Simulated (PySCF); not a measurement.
Gas-phase reaction: 3 AlCl2OH + HOCl → AlH2Cl + 2 AlCl3 + 2 HO2

Computed with PySCF and rigid-rotor harmonic-oscillator thermochemistry at 1 bar. † marks an energy on the PBE0/def2-TZVP geometry and frequencies; other levels use their own. MP2 and CCSD(T) freeze the core. 6-31G* has spherical d functions here. Open shells (unrestricted): HO2 (multiplicity 2); the rest are closed-shell singlets. B3LYP is the form with VWN-RPA correlation. AlCl2OH, AlH2Cl: computed as isolated molecules; such fragments, hydroxides, amides, oligomers or adducts are transient or little studied in the gas. MP2 isn't extrapolated to the basis-set limit; its ΔH°(298 K) is 957.0 kJ in def2-SVP and 1053.5 kJ in def2-TZVPP. CCSD(T) isn't extrapolated to the basis-set limit; its ΔH°(298 K) is 866.8 kJ in def2-SVP and 957.6 kJ in def2-TZVPP. The harmonic model lacks anharmonicity and excited electronic states, which grow with temperature; levels with a mode under 35 cm⁻¹ are left out.

```csv
level,"ΔE electronic, kJ","ΔH°(298 K), kJ","ΔS°(298 K), J/K","ΔG°(1000 K), kJ"
B3LYP/6-31G*,841,815,131,692
B3LYP/def2-TZVP†,926,898,132,774
CCSD(T)/def2-SVP†,894,867,132,743
HF/6-31G*,772,746,133,621
HF/def2-TZVP†,843,816,132,692
MP2/def2-SVP†,984,957,132,833
MP2/def2-TZVPP†,1081,1053,132,930
PBE/def2-TZVP†,899,871,132,748
r2SCAN/def2-TZVP†,934,907,132,783
LDA/def2-TZVP†,993,966,132,842
ωB97X-V/def2-TZVP†,928,900,132,777
```
ΔH° is lowest at HF/6-31G* and highest at MP2/def2-TZVPP†. No reference value is set beside these.
